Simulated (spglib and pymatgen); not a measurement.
# Zr₅SiSb₃ in P6₃/mcm

Space group P6₃/mcm (No. 193); a = 8.637 Å, b = 8.637 Å, c = 5.848 Å, α = 90.00°, β = 90.00°, γ = 120.00°

```csv
atom,site,symmetry,x,y,z
Zr,6g,m2m,0.2597,0.2597,0.7500
Zr,4d,3.2,0.3333,0.6667,0.0000
Si,2b,-3.m,0.0000,0.0000,0.0000
Sb,6g,m2m,0.3951,0.3951,0.2500
```

In the conventional cell, repeated periodically, the Zr atom at (0.3333, 0.6667, 0.0000) of the first cell is removed; no atom relaxes.

Q: What space group results, and how do the sites split?

A: Trigonal, point group 32 (order 6, from 24), Pearson symbol hP17. Sites in one of the equivalent settings:

Space group P312 (No. 149); a = 8.637 Å, b = 8.637 Å, c = 5.848 Å, α = 90.00°, β = 90.00°, γ = 120.00°

| atom | site | symmetry | x | y | z |
|---|---|---|---|---|---|
| Zr | 6l | 1 | 0.2597 | 0.2597 | 0.7500 |
| Zr | 1e | 3.2 | 0.6667 | 0.3333 | 0.0000 |
| Zr | 1f | 3.2 | 0.6667 | 0.3333 | 0.5000 |
| Zr | 1d | 3.2 | 0.3333 | 0.6667 | 0.5000 |
| Si | 1a | 3.2 | 0.0000 | 0.0000 | 0.0000 |
| Si | 1b | 3.2 | 0.0000 | 0.0000 | 0.5000 |
| Sb | 6l | 1 | 0.3951 | 0.3951 | 0.2500 |

Structure: Materials Project mp-542816, relaxed with DFT. Analysis: spglib and pymatgen, 0.01 Å.
